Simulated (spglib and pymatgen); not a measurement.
Total pair distribution g(r) of the ideal crystal, all pairs weighted alike, broadened by a Gaussian of σ = 0.08 Å:

```json
[
 {"r (Å)": "2.2", "g(r)": "0.00"},
 {"r (Å)": "2.3", "g(r)": "0.01"},
 {"r (Å)": "2.4", "g(r)": "0.16"},
 {"r (Å)": "2.5", "g(r)": "1.01"},
 {"r (Å)": "2.6", "g(r)": "1.84"},
 {"r (Å)": "2.7", "g(r)": "1.18"},
 {"r (Å)": "2.8", "g(r)": "1.16"},
 {"r (Å)": "2.9", "g(r)": "1.30"},
 {"r (Å)": "3.0", "g(r)": "2.14"},
 {"r (Å)": "3.1", "g(r)": "1.97"},
 {"r (Å)": "3.2", "g(r)": "1.28"},
 {"r (Å)": "3.3", "g(r)": "1.82"},
 {"r (Å)": "3.4", "g(r)": "1.07"},
 {"r (Å)": "3.5", "g(r)": "1.24"},
 {"r (Å)": "3.6", "g(r)": "2.21"},
 {"r (Å)": "3.7", "g(r)": "1.62"},
 {"r (Å)": "3.8", "g(r)": "0.43"},
 {"r (Å)": "3.9", "g(r)": "0.63"},
 {"r (Å)": "4.0", "g(r)": "1.58"},
 {"r (Å)": "4.1", "g(r)": "1.08"},
 {"r (Å)": "4.2", "g(r)": "0.58"},
 {"r (Å)": "4.3", "g(r)": "1.00"},
 {"r (Å)": "4.4", "g(r)": "1.12"},
 {"r (Å)": "4.5", "g(r)": "0.42"},
 {"r (Å)": "4.6", "g(r)": "0.10"},
 {"r (Å)": "4.7", "g(r)": "0.31"},
 {"r (Å)": "4.8", "g(r)": "0.36"},
 {"r (Å)": "4.9", "g(r)": "0.27"},
 {"r (Å)": "5.0", "g(r)": "0.67"},
 {"r (Å)": "5.1", "g(r)": "0.97"},
 {"r (Å)": "5.2", "g(r)": "1.12"},
 {"r (Å)": "5.3", "g(r)": "1.09"},
 {"r (Å)": "5.4", "g(r)": "1.37"},
 {"r (Å)": "5.5", "g(r)": "1.04"},
 {"r (Å)": "5.6", "g(r)": "1.00"},
 {"r (Å)": "5.7", "g(r)": "1.55"},
 {"r (Å)": "5.8", "g(r)": "1.70"},
 {"r (Å)": "5.9", "g(r)": "1.71"},
 {"r (Å)": "6.0", "g(r)": "1.09"}
]
```

Question: Which structure gives this pair distribution?
(A) LaSn2Rh, Cmcm (No. 63), a = 4.5481 Å, b = 18.7578 Å, c = 4.6099 Å, α = β = γ = 90.00°
(B) SnPS3, R-3, hexagonal axes (No. 148), a = b = 6.7487 Å, c = 20.4663 Å, α = β = 90.00°, γ = 120.00°
(C) La2SnS5, Pbam (No. 55), a = 7.9839 Å, b = 11.3341 Å, c = 4.0190 Å, α = β = γ = 90.00°
(D) Tl2Sn2S3, C2/c (No. 15), a = 14.4157 Å, b = 8.1223 Å, c = 7.1121 Å, α = γ = 90.00°, β = 106.22°

Answer: C, La2SnS5, Pbam (No. 55), a = 7.9839 Å, b = 11.3341 Å, c = 4.0190 Å, α = β = γ = 90.00°

Other candidates: SnPS3, DFT-relaxed, Materials Project mp-1079752; Tl2Sn2S3, DFT-relaxed, Materials Project mp-28011; LaSn2Rh, DFT-relaxed, Materials Project mp-1086668.

Coordinates from mp-12170 of the Materials Project (computed, not measured). Worked out with spglib and pymatgen to 0.01 Å.
